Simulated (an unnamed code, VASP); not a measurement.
# Ta2NOF (Ta2NOF MXene, 1 layer): VASP beside the unnamed code

One calculation is typed for both programs; each brings its own data sets. How far apart do they land? Of the first pair: The structure shown is the start of the unnamed-code relaxation below; VASP solves that cell, so the two are compared at the walk's first step.

Method: plane waves, with VASP 6.6.1 beside it; PBE, in the unnamed code.

### Step 1. Set-up

The cell holds 5 atoms: 1 F, 2 Ta, 1 N and 1 O. Its edges and angles: a = 3.155 Å, b = 3.155 Å, c = 21.751 Å, α = 90.0°, β = 90.0°, γ = 120.0°. Vacuum lies along c.

Structure file:

```
F Ta N O
1.0
     3.15458    0.00000    0.00000
    -1.57729    2.73195    0.00000
     0.00000    0.00000   21.75096
F Ta N O
1 2 1 1
Direct
  0.33333 0.66667 0.39079
  0.66667 0.33333 0.43885
  0.33333 0.66667 0.55330
  0.00000 0.00000 0.49608
  0.66667 0.33333 0.60921
```

### Step 2. The unnamed code: relaxation, PBE

The unnamed code runs on its default PAW (the set named soft_2) files.

The two programs are compared at the cell with which this relaxation starts, whose forces are those of its first step.

File input.yaml:

```yaml
crystal:
  lattice:
    - [3.15458, 0.0, 0.0]
    - [-1.57729, 2.7319464183, 0.0]
    - [0.0, 0.0, 21.7509642334]
  atoms:
    - { symbol: F, position: [0.3333333333, 0.6666666667, 0.3907872731] }
    - { symbol: Ta, position: [0.6666666667, 0.3333333333, 0.4388498147] }
    - { symbol: "N", position: [0.0, 0.0, 0.4960754719] }
    - { symbol: Ta, position: [0.3333333333, 0.6666666667, 0.5533011291] }
    - { symbol: O, position: [0.6666666667, 0.3333333333, 0.6092127269] }
kpoints:
  mp_grid: { grid: [12, 12, 1] }
hamiltonian:
  xc: pbe
scf:
  occupations: { method: fermi_dirac, width: 0.05 }
  convergence: { dr2_threshold: 1.0e-08 }
efield:
  axis: 3
  dipole_correction: true
  ramp_position: 0.97
  ramp_width: 0.04
relax:
  f_tol: 0.01
  cell: { fix: [c, alpha, beta] }
output:
  write_potential: true
  write_density: true
  volumetric_format: npy
```

Launch:

```bash
dft run input.yaml --threads 4 --pin off --max-ram 8192MiB --backend cpu --events-out ev --progress --plain --runs-dir out
```

Numbers of over 12 decimals in the logs are rounded to 6 here.

Log:

```text
Warning: relax.cell: scf.convergence.dr2_threshold = 1e-8 eV is looser than the 5e-10 eV advised for a relaxation that steers and ends on the stress (1e-10 eV for each atom of the cell: 5). What an SCF threshold leaves in a stress goes as its square root, and in the free energy as the threshold itself, and one threshold admits the most on a small cell: [figures from the program's tests cut] Set scf.convergence.dr2_threshold to 5e-10 eV or tighter. The threshold is an SCF's pass mark: one that does not reach it within its budget of iterations ends unconverged, or closes short of it on a stop that the run arms, and scf.convergence.dr2_threshold's page says what that costs each kind of run
Engine: dft, aarch64-unknown-linux-gnu
Pseudopotentials: kind: paw
Pseudopotential: F, paw, valence charge 7, recommended cutoff 420 eV (normal), F.paw
Pseudopotential: Ta, paw, valence charge 13, recommended cutoff 420 eV (normal), Ta.paw
Pseudopotential: N, paw, valence charge 5, recommended cutoff 420 eV (normal), N.paw
Pseudopotential: O, paw, valence charge 6, recommended cutoff 420 eV (normal), O.paw
Functional definition: PBE
  parameter kappa = 0.804
  parameter beta = 0.066725
  exchange = pbe_x(kappa = kappa, mu = beta*pi^2/3)
  correlation = pbe_c(beta = beta)
Crystal: 5 atoms, lattice volume = 187.453 Å³
Basis set: ecut = 420 eV, 3613 PW (Γ), exchange–correlation on 48×48×300 points (8 copies of the dense FFT grid, shifted against one another)
Bands: 27, of which v1, the nominal top of the filled ones, is band 22 counted from 1 (21 counted from 0)
Symmetry: 6 space group operations
Space group: P3m1 (ITA 156), of the structure as read, at distance tolerance 5.7e-5 Å
k-points: 19 of 144 (time reversal used)
Non-local potential: F, projectors of the file, l = 0: 2, l = 1: 2, l = 2: 1
Non-local potential: Ta, projectors of the file, l = 0: 3, l = 1: 2, l = 2: 2, l = 3: 1
Non-local potential: N, projectors of the file, l = 0: 2, l = 1: 2, l = 2: 1
Non-local potential: O, projectors of the file, l = 0: 2, l = 1: 2, l = 2: 1
PAW form: soft (Blöchl's): semilocal exchange-correlation on the pseudo side does not see the compensation charge
PAW one-centre angular grid: F, 110 points (default); XC on 64 Gauss nodes
PAW one-centre angular grid: Ta, 590 points (default); XC on 64 Gauss nodes
PAW one-centre angular grid: N, 110 points (default); XC on 64 Gauss nodes
PAW one-centre angular grid: O, 110 points (default); XC on 64 Gauss nodes
Initial density: superposition of atomic densities (neutral atoms: chi_scale 0, normalization atom), corrected by the library's trained network
Initial wavefunctions: pseudopotential atomic-orbital guess
Functional: x = pbe(κ = 0.804, μ = 0.219515), c = pbe(β = 0.066725)
SCF iter   1: F=—  HF=-21626.131636 eV  |F-HF|=—  |Δ(HF+E_count)|=         —  Δρ=7.32e-3  dr2=6.33e-1  ethr=1.77e-3  p=-0.166 e·Å  D=-1.60e-1 V/Å  ΔV_dip=3.48 eV  dr2_dipole=9.95e-2  V_vac-E_F(+/−)=6.02/2.54 eV  ⟨swp⟩=8.7  Hψ=2954  notcnv=0
efield: sawtooth ramp at fractional position 0.9700 (set: `efield.ramp_position`, or a place that a band, a saddle search or an elastic batch's reference lends), width 0.0400; the density the first Hamiltonian is built on has a dipole p = -0.166 e·Å; the dipole correction subtracts the counter field D = -1.60e-1 V/Å, which shifts the + side's vacuum level by +3.48 eV against the − side's; the planar-averaged density in the ramp window peaks in size at 3.2e-5 e/Å³
preconditioner: auto → LDOS  [metal: Δε(μ)=0.105 eV  Ē_g=9.656 eV  σ=0.050 eV  W_gap=0.47  n_scr=14 (ndim 8)  ℏωp=13.8 eV  f_vac=0.665  D(μ)=2.50/eV (n_scr^D=10)  β→1.0]
SCF iter   2: F=—  HF=-21626.103833 eV  |F-HF|=—  |Δ(HF+E_count)|=   2.78e-2  Δρ=5.28e-3  dr2=2.17e-1  ethr=1.44e-3  p=-0.135 e·Å  D=-1.30e-1 V/Å  ΔV_dip=2.83 eV  dr2_dipole=5.14e-2  V_vac-E_F(+/−)=5.38/2.54 eV  ⟨swp⟩=2.6  Hψ=794  notcnv=0
SCF iter   3: F=—  HF=-21626.091410 eV  |F-HF|=—  |Δ(HF+E_count)|=   1.24e-2  Δρ=5.78e-4  dr2=1.47e-3  ethr=4.92e-4  p=-0.148 e·Å  D=-1.43e-1 V/Å  ΔV_dip=3.11 eV  dr2_dipole=1.78e-4  V_vac-E_F(+/−)=5.62/2.51 eV  ⟨swp⟩=2.1  Hψ=651  notcnv=0
SCF iter   4: F=—  HF=-21626.092372 eV  |F-HF|=—  |Δ(HF+E_count)|=   9.62e-4  Δρ=3.97e-4  dr2=7.43e-4  ethr=3.35e-6  p=-0.153 e·Å  D=-1.48e-1 V/Å  ΔV_dip=3.21 eV  dr2_dipole=8.67e-6  V_vac-E_F(+/−)=5.65/2.44 eV  ⟨swp⟩=3.4  Hψ=1346  notcnv=0
SCF iter   5: F=—  HF=-21626.092321 eV  |F-HF|=—  |Δ(HF+E_count)|=   5.18e-5  Δρ=2.79e-4  dr2=2.15e-4  ethr=1.69e-6  p=-0.154 e·Å  D=-1.48e-1 V/Å  ΔV_dip=3.23 eV  dr2_dipole=3.84e-5  V_vac-E_F(+/−)=5.63/2.40 eV  ⟨swp⟩=2.0  Hψ=847  notcnv=0
[...]
SCF iter   6: F=-21627.464417 eV  HF=-21627.464417 eV  |F-HF|=2.45e-9  |Δ(HF+E_count)|=   1.12e-8  Δρ=4.77e-7  dr2=5.08e-10  ethr=2.27e-11  p=-0.050 e·Å  D=-4.82e-2 V/Å  ΔV_dip=1.05 eV  dr2_dipole=3.97e-11  V_vac-E_F(+/−)=5.03/3.98 eV  ⟨swp⟩=11.1  Hψ=3754  notcnv=0
SCF 7 converged in 6 iterations: F = -21627.464417 eV  dr2 = 5.08e-10
relax step   7: F+E_penalty+E_count = -21627.46441699 eV  Δ(F+E_penalty+E_count) = -9.446e-5 eV  max|allowed force component| = 2.538e-3 eV/Å  Δτ_max = 0.0017 Å  P = -0.003 GPa  Ω = 188.721 Å³  energy of the carried Pulay correction = -1.510e-3 eV  fix = [c, alpha, beta]  reactions: c -0.019 GPa  (6 SCF iters, accepted)
Initial wavefunctions: pseudopotential atomic-orbital guess (no wavefunctions were taken with the density)
iter 1 solved again at ethr=1.85e-7 eV; its pass at ethr=3.10e-3 eV (dr2=8.15e-5 eV) is discarded
SCF iter   1: F=—  HF=-21627.465506 eV  |F-HF|=—  |Δ(HF+E_count)|=         —  Δρ=5.93e-5  dr2=4.29e-7  ethr=1.85e-7  p=-0.050 e·Å  D=-4.82e-2 V/Å  ΔV_dip=1.05 eV  dr2_dipole=2.00e-10  V_vac-E_F(+/−)=5.03/3.98 eV  ⟨swp⟩=5.1  Hψ=4762  notcnv=0
efield: sawtooth ramp at fractional position 0.9700 (set: `efield.ramp_position`, or a place that a band, a saddle search or an elastic batch's reference lends), width 0.0400; the density the first Hamiltonian is built on has a dipole p = -0.050 e·Å; the dipole correction subtracts the counter field D = -4.82e-2 V/Å, which shifts the + side's vacuum level by +1.05 eV against the − side's; the planar-averaged density in the ramp window peaks in size at 2.3e-6 e/Å³
SCF iter   2: F=—  HF=-21627.465951 eV  |F-HF|=—  |Δ(HF+E_count)|=   4.45e-4  Δρ=1.93e-5  dr2=4.80e-7  ethr=9.74e-10  p=-0.050 e·Å  D=-4.82e-2 V/Å  ΔV_dip=1.05 eV  dr2_dipole=1.03e-8  V_vac-E_F(+/−)=5.03/3.98 eV  ⟨swp⟩=3.4  Hψ=1177  notcnv=0
SCF iter   3: F=—  HF=-21627.465942 eV  |F-HF|=—  |Δ(HF+E_count)|=   9.77e-6  Δρ=9.49e-6  dr2=2.10e-7  ethr=9.74e-10  p=-0.050 e·Å  D=-4.82e-2 V/Å  ΔV_dip=1.05 eV  dr2_dipole=2.39e-8  V_vac-E_F(+/−)=5.03/3.98 eV  ⟨swp⟩=2.5  Hψ=797  notcnv=0
SCF iter   4: F=-21627.465951 eV  HF=-21627.465950 eV  |F-HF|=1.80e-6  |Δ(HF+E_count)|=   7.90e-6  Δρ=2.87e-6  dr2=9.92e-9  ethr=2.27e-11  p=-0.050 e·Å  D=-4.82e-2 V/Å  ΔV_dip=1.05 eV  dr2_dipole=8.44e-13  V_vac-E_F(+/−)=5.03/3.98 eV  ⟨swp⟩=13.2  Hψ=4797  notcnv=0
SCF 8 converged in 4 iterations: F = -21627.465951 eV  dr2 = 9.92e-9
relax step   8: F+E_penalty+E_count = -21627.46595138 eV  Δ(F+E_penalty+E_count) = -1.534e-3 eV  max|allowed force component| = 2.455e-3 eV/Å  Δτ_max = 0.0000 Å  P = +0.015 GPa  Ω = 188.721 Å³  fix = [c, alpha, beta]  reactions: c -0.006 GPa  stress off target by 2.56e-2 GPa on what of the cell is left free  SCF on the basis re-selected at this cell (its energy is not comparable with the rows above)  (4 SCF iters)
basis re-selected at this cell: Δ(F+E_penalty+E_count) = -1.534e-3 eV, ΔP = +0.018 GPa vs the last step (what re-selecting the basis moved, of the pressure what is left beyond the Pulay correction that the steps carried, after the strain that the cell walked since its last selection, with what the two solves' SCF thresholds leave and, on support functions, any second-order correction that the steps lacked; it is no m [...]
WARN: The output density's exchange-correlation potential varies sharply where the density is thin. Do not read a vacuum level from v_tot or v_xc, or from such a field of the output density. On a cell that repeats whose density bears no net charge and no dipole along the vacuum's axis use v_es (v_loc + v_h of the components); under efield.dipole_correction with no amplitude use v_es + v_field, which holds any externa [...]
SCF converged after 4 iterations
Free energy (F): -21627.465951 eV
Harris-Foulkes:  -21627.465950 eV  (|F-HF|=1.80e-6)
Internal energy: -21627.455884 eV  (E = F + TS)
E sigma→0 (E₀):  -21627.460917 eV
Entropy (-TS):   -0.010068 eV (-2.014 meV/atom)
Fermi energy:    1.886360 eV
Dipole field:    D = -0.048199 V/Å  (p = -0.050268 e·Å, saw-weighted, corrected)
Work function:   Φ+ = 5.0295 eV   Φ− = 3.9811 eV
Levels:          The Fermi level and band energies are counted from a zero that moves with the ramp; work functions are not
--- Per-component energies (eV) ---
  E_band       = -883.342963
  E_kinetic    = 1249.522564
  E_local      = -42423.850376  (includes V_loc(G=0)·N_el)
  E_nonlocal   = 196.305141
  E_hartree    = 20562.228542
  E_xc         = -651.729982
  E_vxc        = -682.504436  (∫ρ·V_xc dr)
  E_paw        = -17279.622496  (= ΣΔE_a)
  E_vpaw       = -347.569413  (= ΣTr[D̂ρ^β])
  E_aug_tail   = 0.004972  (compensation charges beyond the density's cutoff)
  E_efield     = 0.001211  (sawtooth field / dipole correction)
  E_vefield    = 0.298338  (∫n·V_field dr)
  E_ewald      = 16719.684539
  E_smearing   = -0.010068  (= −TS)
  E_closure    = -0.000000  (closes the sum)
  Σ components = -21627.465951   (vs F -21627.465951, Δ=0.00e0)
--- Forces (eV/Å), atoms counted from 1 ---
  atom   1  F      0.00000000     0.00000000     0.00076883
  atom   2  Ta    -0.00000000     0.00000000    -0.00021002
  atom   3  N      0.00000000    -0.00000000     0.00091935
  atom   4  Ta     0.00000000     0.00000000     0.00099842
  atom   5  O     -0.00000000     0.00000000    -0.00244903
  max |Σ_I F_I| component: 2.76e-5 eV/Å
--- Stress (GPa, compression-positive) ---
        0.025565       0.000000      -0.000000
        0.000000       0.025565       0.000000
       -0.000000       0.000000      -0.005652
  P = ⅓ Tr σ = 0.0152 GPa (0.152 kbar)
--- Band table (eV; the first three rows and the last of 19) ---
  k-point 0: bands = [... 18 lower, -3.0711, -2.9843, 0.3583, 0.3583, 1.3839, 2.8589, 3.0395, 3.4642, ... 1 higher]
  k-point 1: bands = [... 18 lower, -3.1403, -2.7841, 0.1936, 0.5033, 1.4496, 2.9008, 3.0986, 3.6101, ... 1 higher]
  k-point 2: bands = [... 18 lower, -3.2764, -2.6757, -0.1563, 0.9231, 1.4388, 2.9882, 3.4733, 3.9035, ... 1 higher]
  k-point 18: bands = [... 18 lower, -3.2990, -3.0774, 0.8629, 1.1904, 1.5869, 3.7605, 4.0174, 4.7950, ... 1 higher]
--- Relaxed structure (7 steps of the walk, 7 accepted, 1 SCFs on fresh bases) ---
  F+E_penalty+E_count = -21627.46595138 eV   max|allowed force component| = 2.455e-3 eV/Å   (the final SCF, on the basis selected at the relaxed cell)
  cell:  # Å, volume = 188.7211 Å³
    - [3.165233, 0, 0]
    - [-1.582616, 2.741172, 0]
    - [0, 0, 21.7509642334]
  atoms:
    - { symbol: F, position: [0.333333, 0.666667, 0.384575] }
    - { symbol: Ta, position: [0.666667, 0.333333, 0.450022] }
    - { symbol: N, position: [9.46317670309654e-19, 0, 0.497930] }
    - { symbol: Ta, position: [0.333333, 0.666667, 0.553729] }
    - { symbol: O, position: [0.666667, 0.333333, 0.601970] }
```

Run time: 21 s. Hardware: 4 threads of Arm Neoverse V2, shared host; peak memory 0.51 GiB.

In the SCF lines HF is the Harris–Foulkes energy and dr2 the Hartree energy of the density residual, in eV; the loop may stop once dr2 is under the threshold and the program's other checks hold. Hψ counts applications of the Hamiltonian.

(Part 1 of 2 ends here.)

[Lines on the potential files, build, host, timing and source positions are cut from VASP's logs without a mark.]

[Logs are printed without paths, hosts, clocks, repeated set-up lines and the standing remarks that a program may print on its own settings, such as how far it seeks lower states.]

[Hosts, paths, dates, database ids (printed as entryN), source tags and the programs' standing remarks are cut or masked in the printed files.]

[VASP runs that did not converge can be left out without a line of their own.]
